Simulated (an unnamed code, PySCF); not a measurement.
Complex: CHN (SMILES C#N) (first 3 atoms) with AsH3 (SMILES [AsH3]); geometry from B3LYP-D3(BJ)/def2-TZVP, rigid monomers moved along the line of their centres of mass till N2···As4 is 4.75 Å.
(charge 0, multiplicity 1):
```xyz
7

C      0.6796     0.2139    -0.3960
N      1.2349     0.0147     0.5863
H      0.1602     0.3996    -1.3091
As    -0.4746    -0.1538     5.0165
H      0.7483     0.7486     5.1046
H      0.3809    -1.4057     4.8816
H     -0.5543    -0.2975     6.5362
```

Monomers are frozen at their geometry in the pair; levels with a basis set take the counterpoise correction.

Correlated levels freeze the cores. Filled d and f shells under p-block atoms count as core. CBS(a, b) extrapolates the correlation energy as X⁻³ and adds the Hartree–Fock energy of set b.

Run with the unnamed code (Gaussian orbitals); PySCF for the dispersion terms. Values without a source in brackets are computed.

PBE/def2-TZVPPD gives -12.7 meV for the interaction energy.

Question: Where do these levels fall relative to PBE: PBE-D3(BJ)/def2-TZVPPD, r2SCAN/def2-TZVPPD, B3LYP/def2-TZVPPD, wB97M-V/def2-TZVPPD, MP2/CBS(aug-cc-pVDZ, aug-cc-pVTZ), MP2/CBS(aug-cc-pVDZ, aug-cc-pVTZ) + ΔCCSD(T)/aug-cc-pVDZ.

Answer: PBE-D3(BJ)/def2-TZVPPD -8.0; r2SCAN/def2-TZVPPD 0.3; B3LYP/def2-TZVPPD 6.8; wB97M-V/def2-TZVPPD -5.3; MP2/CBS(aug-cc-pVDZ, aug-cc-pVTZ) -7.8; MP2/CBS(aug-cc-pVDZ, aug-cc-pVTZ) + ΔCCSD(T)/aug-cc-pVDZ -6.0 meV. 2 of 6 lie above PBE; the widest gap is to PBE-D3(BJ)/def2-TZVPPD.

The unnamed code is a program for electronic structure.
